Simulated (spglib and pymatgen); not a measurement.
## CaPt2 in Fd-3m

Space group Fd-3m, origin choice 1 (No. 227); a = 7.661 Å, b = 7.661 Å, c = 7.661 Å, α = 90.00°, β = 90.00°, γ = 90.00°

```json
[
 {"atom": "Ca", "site": "8a", "symmetry": "-43m", "x": "0.0000", "y": "0.0000", "z": "0.0000"},
 {"atom": "Pt", "site": "16d", "symmetry": ".-3m", "x": "0.6250", "y": "0.6250", "z": "0.6250"}
]
```

**Question.** How many optical modes are there at Γ, of which symmetry, and which show in IR and Raman spectra?

**Answer.** Point group m-3m, 6 atoms in the primitive cell, 18 modes. Γ = T2g + A2u + Eu + 3T1u + T2u. Acoustic: T1u. IR active: 2T1u. Raman active: T2g. Silent: A2u + Eu + T2u. (Labels as in phonopy's character tables, standard setting.)

The structure is the DFT-relaxed one (GGA, GGA+U or r2SCAN) of Materials Project entry mp-842. By spglib and pymatgen, symprec 0.01 Å.
